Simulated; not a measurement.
Consider the energy change on adding 4 H to slab B from H2 (gas). Reaction: cell B + 2 H2 (gas) → cell A. The sign is products less reactants.

Cell A: a slab of composition K28H4 built on K (bcc, Im-3m) (110), with 24 atoms on that crystal's sites, 32 atoms, rectangular cell of 10.58 × 7.48 Å (79.1 Å²), symmetry Cmm2 within 0.02 Å, 21.6 Å thick under 17 Å of vacuum, in-plane vectors held at the crystal's; planes from bottom to top: K4 × 6 | K4H4, its two faces unlike (dipole correction applied); foreign atoms: four times H bound to 3 K at 2.65–3.14 Å; against B it holds 4 H more, on a cell with four atoms a plane; spin state with PBE: run without spin, k-point mesh 4×5×1.
```xyz
32
Lattice="10.5777 0.0000 0.0000 0.0000 7.4795 0.0000 0.0000 0.0000 39.0340" Properties=species:S:1:pos:R:3 pbc="T T T"
K     -0.0003     0.0000     8.4036
K      5.2885     0.0000     8.4036
K      2.6441     3.7398     8.4036
K      7.9329     3.7398     8.4036
K     -0.0004     3.7398    12.0485
K      5.2885     3.7398    12.0485
K      2.6441     0.0000    12.0485
K      7.9329     0.0000    12.0485
K     -0.0004     0.0000    15.7622
K      5.2884     0.0000    15.7622
K      2.6440     3.7398    15.7622
K      7.9328     3.7398    15.7622
K     -0.0005     3.7398    19.4659
K      5.2883     3.7398    19.4659
K      2.6439     0.0000    19.4659
K      7.9327     0.0000    19.4659
K     -0.0007     0.0000    23.1742
K      5.2881     0.0000    23.1742
K      2.6437     3.7398    23.1742
K      7.9325     3.7398    23.1742
K     -0.0009     3.7398    26.7855
K      5.2879     3.7398    26.7855
K      2.6435     0.0000    26.7855
K      7.9324     0.0000    26.7855
K     -0.0010     0.0000    30.0026
K      5.2879     0.0000    30.0026
K      2.6435     3.7398    30.0026
K      7.9323     3.7398    30.0026
H      2.6437     0.0000    29.9267
H      7.9325     0.0000    29.9267
H      5.2881     3.7398    29.9267
H     10.5769     3.7398    29.9267
```

Cell B: a slab of K (bcc, Im-3m) cut along (110), 28 atoms, rectangular cell of 10.58 × 7.48 Å (79.1 Å²), symmetry Cmmm within 0.02 Å, 22.4 Å thick under 16 Å of vacuum, in-plane vectors held at the crystal's; planes from bottom to top: K4 × 7; all atoms within 0.5 Å of the crystal's sites, so no reconstruction; spin state with PBE: run without spin, k-point mesh 4×5×1.
```yaml
crystal:
  lattice:
    - [10.57768, 0.00000, 0.00000]
    - [0.00000, 7.47955, 0.00000]
    - [0.00000, 0.00000, 38.43864]
  atoms:
    - { symbol: K, position: [0.00000, 0.00000, 0.20898] }
    - { symbol: K, position: [0.50000, 0.00000, 0.20898] }
    - { symbol: K, position: [0.25000, 0.50000, 0.20898] }
    - { symbol: K, position: [0.75000, 0.50000, 0.20898] }
    - { symbol: K, position: [0.00000, 0.50000, 0.30496] }
    - { symbol: K, position: [0.50000, 0.50000, 0.30496] }
    - { symbol: K, position: [0.25000, 0.00000, 0.30496] }
    - { symbol: K, position: [0.75000, 0.00000, 0.30496] }
    - { symbol: K, position: [0.00000, 0.00000, 0.40266] }
    - { symbol: K, position: [0.50000, 0.00000, 0.40266] }
    - { symbol: K, position: [0.25000, 0.50000, 0.40266] }
    - { symbol: K, position: [0.75000, 0.50000, 0.40266] }
    - { symbol: K, position: [0.00000, 0.50000, 0.50000] }
    - { symbol: K, position: [0.50000, 0.50000, 0.50000] }
    - { symbol: K, position: [0.25000, 0.00000, 0.50000] }
    - { symbol: K, position: [0.75000, 0.00000, 0.50000] }
    - { symbol: K, position: [0.00000, 0.00000, 0.59734] }
    - { symbol: K, position: [0.50000, 0.00000, 0.59734] }
    - { symbol: K, position: [0.25000, 0.50000, 0.59734] }
    - { symbol: K, position: [0.75000, 0.50000, 0.59734] }
    - { symbol: K, position: [0.00000, 0.50000, 0.69504] }
    - { symbol: K, position: [0.50000, 0.50000, 0.69504] }
    - { symbol: K, position: [0.25000, 0.00000, 0.69504] }
    - { symbol: K, position: [0.75000, 0.00000, 0.69504] }
    - { symbol: K, position: [0.00000, 0.00000, 0.79102] }
    - { symbol: K, position: [0.50000, 0.00000, 0.79102] }
    - { symbol: K, position: [0.25000, 0.50000, 0.79102] }
    - { symbol: K, position: [0.75000, 0.50000, 0.79102] }
```

Reference: an isolated H2 molecule (singlet) in a box of 11 × 11 × 13 Å.

Plane-wave PAW calculations with the program, its default PAW set, cutoff 420 eV, 500 eV for r2SCAN. The structures are at rest with PBE, within the held lattices; other levels are single points on them. Neutral cells; Fermi-Dirac smearing of at most 0.10 eV in the solids, energies taken to zero width. The lattices are those relaxed with PBE or held as stated, so at other levels the solids can be strained, which adds to the spread. Larger cells are relaxed from a start prepared with the learned potential CHGNet, on a coarser mesh till forces fall under 0.03 eV/Å, which some starts already meet. A dispersion term (D3(BJ), or D4 for r2SCAN) was computed beside these levels and is taken off wherever the name lacks it. No zero-point or thermal terms. No structure search was made; lower ones may exist. No correction for cell size. Cell A has symmetry Cmm2 within 0.02 Å and got no random move, so less symmetric positions, which may lie lower, weren't tried.

**Question.** What value does PBE give?

**Answer.** -0.06 eV, for cell B + 2 H2 (gas) → cell A.

**Question.** List the value at the remaining levels and say how far they part.

**Answer.** 
| Level | value (eV) | less PBE |
|---|---|---|
| r2SCAN | -0.58 | -0.52 |

The levels shown span 0.52 eV, from r2SCAN (-0.58) to PBE (-0.06).
